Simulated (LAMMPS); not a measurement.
MD from the crystal across the composition of Ag (fcc) with a share x of Ag sites Pd; each row has its own temperature.

Computed with classical MD, pair style eam, the elements' _u3.eam files (universal-3 set of Foiles, Baskes and Daw), run in LAMMPS.

| x | volume | state | enthalpy | T (K) |
|---|---|---|---|---|
| 0.25 | 17.2720 ± 0.0006 Å³/atom | crystal; no diffusion seen in 30 ps | -2.8981 ± 0.0001 eV/atom | 970 |
| 0.5 | 16.5645 ± 0.0008 Å³/atom | crystal; no diffusion seen in 30 ps | -3.1595 ± 0.0002 eV/atom | 1070 |
| 0.75 | 15.9602 ± 0.0005 Å³/atom | crystal; no diffusion seen in 30 ps | -3.3805 ± 0.0002 eV/atom | 1180 |

Caution: the random arrangement on this lattice is imposed, and need not be a phase that exists in equilibrium.

Caution: a run this short can hold a crystal over, or a liquid under, the potential's own melting point, which these runs don't give.

States go by the mean squared displacement: a species diffuses where it passes 1.5 Å², still rises and gives D over 1e-6 cm²/s; a crystal has left its structure where atoms lie 0.35 Å off their sites on average or a cubic box changes its shape by 3 %, or the axial ratios of another lie 8 % off the starting cell's, which the potential's own relaxation can also do.

Errors shown are sampling errors alone.
